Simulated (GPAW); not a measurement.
# Ta2NO2 MXene monolayer in an electric field

Aim: the dipole that a field along the normal induces in Ta2NO2 MXene monolayer.

Method: GPAW, PAW setups; layer in a repeated cell with vacuum, relaxation of atoms and in-plane cell, in the first sound run; inputs show where later runs differ, in GPAW 26.7.0.

Most raw output is cut from this account.

### Step 1. Starting point

The cell holds 5 atoms: 2 O, 2 Ta and 1 N. Its edges and angles: a = 3.155 Å, b = 3.155 Å, c = 18.922 Å, α = 90.0°, β = 90.0°, γ = 120.0°. Vacuum lies along c.

### Step 2. Relaxing the atoms

The atoms are relaxed first, since the surface dipole, and with it the work function, follows the positions of the outer layers.

run.py

```python
import json
import numpy as np
from ase import Atoms
from ase.filters import FrechetCellFilter
from ase.optimize import BFGS
from gpaw import GPAW, PW

slab = Atoms(
    ['O', 'Ta', 'N', 'Ta', 'O'],
    positions=[
        [-0.00000, 1.82130, 7.00000],
        [1.57729, 0.91065, 8.21613],
        [0.00000, 0.00000, 9.46084],
        [-0.00000, 1.82130, 10.70556],
        [1.57729, 0.91065, 11.92169]],
    cell=[[3.15458, 0.0, 0.0], [-1.57729, 2.73195, 0.0], [0.0, 0.0, 18.9217]],
    pbc=[True, True, True])

slab.calc = GPAW(mode=PW(600), xc='PBE', kpts={'size': (12, 12, 1), 'gamma': True},
                 occupations={'name': 'fermi-dirac', 'width': 0.05}, nbands='160%',
                 convergence={'density': 1e-05}, maxiter=200,
                 symmetry={'tolerance': 1e-3}, txt='slab.txt')
result = {}
# The in-plane cell is free; stress needs a cell that repeats along all three vectors
path = []
opt = BFGS(FrechetCellFilter(slab, mask=[1, 1, 0, 0, 0, 1]), maxstep=0.2)
opt.attach(lambda: path.append((slab.get_potential_energy(), slab.positions.tolist(), slab.get_forces().tolist())))
result['relaxed'] = bool(opt.run(fmax=0.02, steps=45))
result['path'] = path
result['cell'] = slab.cell.tolist()
print('in-plane lattice', slab.cell.cellpar().round(4)[[0, 1, 5]])
energy = slab.get_potential_energy()
fermi = slab.calc.get_fermi_level()
v = slab.calc.get_electrostatic_potential().mean((0, 1)) - fermi
n = slab.calc.get_pseudo_density().mean((0, 1))
L = slab.cell[2, 2]
z = np.arange(len(v)) * L / len(v)
low, high = slab.positions[:, 2].min(), slab.positions[:, 2].max()
below, above = np.interp([low - 4.8, high + 4.8], z, v)
slopes = [np.interp(x, z, np.gradient(v, z)) for x in (low - 4.8, high + 4.8)]
eps = np.array([[slab.calc.get_eigenvalues(k, s) for k in range(len(slab.calc.get_ibz_k_points()))]
                for s in range(slab.calc.get_number_of_spins())]) - fermi
top, bottom = eps[eps < 0].max(), eps[eps > 0].min()
dipole = slab.get_dipole_moment()[2]
print(f'energy {energy:.4f} eV, Fermi level {fermi:.4f} eV, dipole {dipole:.5f} e A')
print(f'potential 4.8 A off the faces, from the Fermi level: lower {below:.4f} eV, upper {above:.4f} eV')
print(f'slope of the potential there: lower {slopes[0]:.5f}, upper {slopes[1]:.5f} eV/A')
print(f'nearest levels on the mesh: {top:.4f} and {bottom:.4f} eV')
print('magnetic moment', round(slab.get_magnetic_moment(), 3))
result.update(energy=energy, fermi=fermi, dipole=dipole, below=below, above=above, slopes=slopes, edges=[top, bottom],
              z=z.tolist(), v=v.tolist(), n=n.tolist(), positions=slab.positions.tolist(),
              forces=slab.get_forces(apply_constraint=False).tolist(), moments=slab.get_magnetic_moments().tolist())
json.dump(result, open('result.json', 'w'))
```

Started as:

```
$ OMP_NUM_THREADS=1 OPENBLAS_NUM_THREADS=1 python run.py
```

It took 9 min on 1 thread of Intel Xeon Platinum 8488C (Sapphire Rapids), shared host; peak memory 0.45 GiB.

This step gave:

```
dipole along the normal                    : -2.05e-4 e·Å
levels nearest the Fermi level on the mesh : -0.03059, 0.01928 eV from the Fermi level
```

Electrostatic potential energy of an electron (without an applied field's), less the Fermi level, planar mean against z:

```
z (Å)  electrostatic potential energy of an electron (without an applied field's), less the Fermi level, planar mean (eV)
  0.0                                                                                                                5.27
  0.5                                                                                                                5.27
  1.0                                                                                                                5.27
  1.5                                                                                                                5.27
  2.0                                                                                                                5.27
  2.5                                                                                                                5.27
  3.0                                                                                                                5.27
  3.5                                                                                                                5.27
  4.0                                                                                                                5.27
  4.5                                                                                                                5.27
  5.0                                                                                                                5.26
  5.5                                                                                                                5.21
  6.0                                                                                                                4.89
  6.5                                                                                                                2.89
  7.0                                                                                                               -8.38
  7.5                                                                                                               -11.6
  8.0                                                                                                               -22.1
  8.5                                                                                                               -22.7
  9.0                                                                                                               -11.2
  9.5                                                                                                               -15.5
 10.0                                                                                                               -12.0
 10.5                                                                                                               -24.4
 11.0                                                                                                               -19.9
 11.5                                                                                                               -11.7
 12.0                                                                                                               -5.71
 12.5                                                                                                                3.49
 13.0                                                                                                                4.99
 13.5                                                                                                                5.22
 14.0                                                                                                                5.26
 14.5                                                                                                                5.27
 15.0                                                                                                                5.27
 15.5                                                                                                                5.27
 16.0                                                                                                                5.27
 16.5                                                                                                                5.27
 17.0                                                                                                                5.27
 17.5                                                                                                                5.27
 18.0                                                                                                                5.27
 18.5                                                                                                                5.27
```

The pseudo valence density, planar mean oscillates, so the rows of the table below give means over windows of 1.14 Å about each position, cut where the curve ends. Its maxima inside the range that stand out by 2 % of the span (Å: e/Å³): 7.2: 0.937, 8.2: 1.41, 9.5: 0.797, 10.7: 1.41, 11.7: 0.937. Its minima: 7.7: 0.777, 8.9: 0.672, 10.0: 0.672, 11.2: 0.777.

Table of pseudo valence density, planar mean by z; means over each step:

```csv
z (Å),"pseudo valence density, planar mean (e/Å³)"
3.99,4.1e-5
5.13,0.00231
6.27,0.153
7.41,0.851
8.55,1.02
9.69,0.758
10.83,1.08
11.97,0.623
13.11,0.0297
14.25,4.3e-4
15.39,9.6e-6
```

The relaxation lowered the energy of the cell by 0.402 eV (energies extrapolated to zero smearing; the optimiser's log prints free energies). The largest force left on a free atom is 0.010 eV/Å.

### Step 3. Plane waves, PBE

The work function is the vacuum plateau of the electrostatic potential less the Fermi level; a dipole layer lets the two faces have plateaus of their own.

This step: GPAW, PAW setups; slab in vacuum (GPAW 26.7.0).

The cell differs from the one that the last finished run ended in (c 18.922 → 18.600 Å).

Edit run.py of step 2 so:

```diff
@@ -3,4 +3,2 @@
 from ase import Atoms
-from ase.filters import FrechetCellFilter
-from ase.optimize import BFGS
 from gpaw import GPAW, PW
@@ -10,23 +8,16 @@
     positions=[
-        [-0.00000, 1.82130, 7.00000],
-        [1.57729, 0.91065, 8.21613],
-        [0.00000, 0.00000, 9.46084],
-        [-0.00000, 1.82130, 10.70556],
-        [1.57729, 0.91065, 11.92169]],
-    cell=[[3.15458, 0.0, 0.0], [-1.57729, 2.73195, 0.0], [0.0, 0.0, 18.9217]],
-    pbc=[True, True, True])
+        [-0.00000, 1.79270, 7.00000],
+        [1.55252, 0.89635, 8.09741],
+        [0.00000, -0.00000, 9.30000],
+        [-0.00000, 1.79270, 10.50260],
+        [1.55252, 0.89635, 11.60001]],
+    cell=[[3.10505, 0.0, 0.0], [-1.55252, 2.68905, 0.0], [0.0, 0.0, 18.6]],
+    pbc=[True, True, False])
 
-slab.calc = GPAW(mode=PW(600), xc='PBE', kpts={'size': (12, 12, 1), 'gamma': True},
+slab.calc = GPAW(mode=PW(500), xc='PBE', kpts={'size': (12, 12, 1), 'gamma': True},
                  occupations={'name': 'fermi-dirac', 'width': 0.05}, nbands='160%',
                  convergence={'density': 1e-05}, maxiter=200,
+                 poissonsolver={'dipolelayer': 'xy'},
                  symmetry={'tolerance': 1e-3}, txt='slab.txt')
 result = {}
-# The in-plane cell is free; stress needs a cell that repeats along all three vectors
-path = []
-opt = BFGS(FrechetCellFilter(slab, mask=[1, 1, 0, 0, 0, 1]), maxstep=0.2)
-opt.attach(lambda: path.append((slab.get_potential_energy(), slab.positions.tolist(), slab.get_forces().tolist())))
-result['relaxed'] = bool(opt.run(fmax=0.02, steps=45))
-result['path'] = path
-result['cell'] = slab.cell.tolist()
-print('in-plane lattice', slab.cell.cellpar().round(4)[[0, 1, 5]])
 energy = slab.get_potential_energy()
```

It took 60 s on 1 thread; peak memory 0.24 GiB.

This step gave:

* dipole along the normal: 1.21e-4 e·Å
* levels nearest the Fermi level on the mesh: -0.03207, 0.02023 eV from the Fermi level
* upper work function: 5.269 eV
* lower work function: 5.271 eV

The electrostatic potential energy of an electron (without an applied field's), less the Fermi level, planar mean by z:

```
z (Å)  electrostatic potential energy of an electron (without an applied field's), less the Fermi level, planar mean (eV)
  0.0                                                                                                                5.27
  0.5                                                                                                                5.27
  1.0                                                                                                                5.27
  1.5                                                                                                                5.27
  2.0                                                                                                                5.27
  2.5                                                                                                                5.27
  3.0                                                                                                                5.27
  3.5                                                                                                                5.27
  4.0                                                                                                                5.27
  4.5                                                                                                                5.26
  5.0                                                                                                                5.25
  5.5                                                                                                                5.16
  6.0                                                                                                                4.60
  6.5                                                                                                               0.900
  7.0                                                                                                               -12.2
  7.5                                                                                                               -13.3
  8.0                                                                                                               -25.2
  8.5                                                                                                               -18.2
  9.0                                                                                                               -11.5
  9.5                                                                                                               -13.1
 10.0                                                                                                               -15.4
 10.5                                                                                                               -25.8
 11.0                                                                                                               -15.5
 11.5                                                                                                               -12.7
 12.0                                                                                                               -1.08
 12.5                                                                                                                4.30
 13.0                                                                                                                5.11
 13.5                                                                                                                5.24
 14.0                                                                                                                5.26
 14.5                                                                                                                5.27
 15.0                                                                                                                5.27
 15.5                                                                                                                5.27
 16.0                                                                                                                5.27
 16.5                                                                                                                5.27
 17.0                                                                                                                5.27
 17.5                                                                                                                5.27
 18.0                                                                                                                5.27
 18.5                                                                                                                5.27
```

The pseudo valence density, planar mean oscillates, so the rows of the table below give means over windows of 1.16 Å about each position, cut where the curve ends. Its maxima inside the range that stand out by 2 % of the span (Å: e/Å³): 7.0: 0.922, 8.1: 1.40, 9.3: 0.793, 10.5: 1.40, 11.6: 0.922. Its minima: 7.6: 0.780, 8.7: 0.681, 9.9: 0.681, 11.0: 0.780.

The pseudo valence density, planar mean by z; means over each step:

```csv
z (Å),"pseudo valence density, planar mean (e/Å³)"
4.06,9.5e-5
5.22,0.00575
6.38,0.333
7.54,0.980
8.70,0.887
9.86,0.869
11.02,0.995
12.18,0.362
13.34,0.00685
14.50,1.1e-4
```

Force by atom:

```
atom  x (eV/Å)  y (eV/Å)  z (eV/Å)    size
  O1    0.0000    0.0000   -0.0796  0.0796
 Ta2    0.0000    0.0000    0.0034  0.0034
  N3    0.0000    0.0000    0.0000  0.0000
 Ta4    0.0000    0.0000   -0.0034  0.0034
  O5    0.0000    0.0000    0.0796  0.0796
```

The potential is flat to 2.7e-4 eV/Å where it is read, so the vacuum is wide enough.

### Step 4. Field on

A uniform field along the normal polarises the slab; the atoms stay fixed, so this is the electronic response alone.

Edit run.py of step 3 so:

```diff
@@ -4,2 +4,3 @@
 from gpaw import GPAW, PW
+from gpaw.external import ConstantElectricField
 
@@ -20,2 +21,3 @@
                  poissonsolver={'dipolelayer': 'xy'},
+                 external=ConstantElectricField(-0.2, [0, 0, 1]),
                  symmetry={'tolerance': 1e-3}, txt='slab.txt')
```

Run time: 3.1 min. Hardware: 1 thread; peak memory 0.47 GiB.

Numbers from this step:

```yaml
dipole_along_the_normal: -0.05144 e·Å
levels_nearest_the_fermi_level_on_the_mesh: -0.03208, 0.02022 eV from the Fermi level
potential_below_the_slab_the_applied_field_s_own_ramp_left_out: 4.714 eV from the Fermi level
potential_above_the_slab_the_applied_field_s_own_ramp_left_out: 5.829 eV from the Fermi level
```

Electrostatic potential energy of an electron (without an applied field's), less the Fermi level, planar mean against z:

z (Å), electrostatic potential energy of an electron (without an applied field's), less the Fermi level, planar mean (eV) and a bar from the least value:
```
      0.0        5.3 #############################
      0.5        4.7 #############################
      1.0        4.7 #############################
      1.5        4.7 #############################
      2.0        4.7 #############################
      2.5        4.7 #############################
      3.0        4.7 #############################
      3.5        4.7 #############################
      4.0        4.7 #############################
      4.5        4.7 #############################
      5.0        4.7 #############################
      5.5        4.6 #############################
      6.0        4.1 ############################
      6.5        0.4 #########################
      7.0      -12.7 ############
      7.5      -13.6 ###########
      8.0      -25.5 
      8.5      -18.4 #######
      9.0      -11.6 #############
      9.5      -13.1 ############
     10.0      -15.3 ##########
     10.5      -25.6 
     11.0      -15.1 ##########
     11.5      -12.3 #############
     12.0       -0.6 ########################
     12.5        4.8 #############################
     13.0        5.7 ##############################
     13.5        5.8 ##############################
     14.0        5.8 ##############################
     14.5        5.8 ##############################
     15.0        5.8 ##############################
     15.5        5.8 ##############################
     16.0        5.8 ##############################
     16.5        5.8 ##############################
     17.0        5.8 ##############################
     17.5        5.8 ##############################
     18.0        5.8 ##############################
     18.5        5.4 ##############################
```

Force by atom:

| atom | x (eV/Å) | y (eV/Å) | z (eV/Å) | size |
| --- | --- | --- | --- | --- |
| O1 | 0.000 | 0.000 | -0.010 | 0.010 |
| Ta2 | 0.000 | 0.000 | -0.068 | 0.068 |
| N3 | 0.000 | 0.000 | 0.002 | 0.002 |
| Ta4 | 0.000 | 0.000 | -0.074 | 0.074 |
| O5 | 0.000 | 0.000 | 0.150 | 0.150 |

The dipole is now -0.0514 e Å, against 1.2e-4 in the run without a field.

[end of part 1 of 2]

[Logs are printed without paths, hosts, clocks, repeated set-up lines and the standing remarks that a program may print on its own settings, such as how far it seeks lower states.]

[Hosts, paths, dates, database ids (printed as entryN), source tags and the programs' standing remarks are cut or masked in the printed files.]
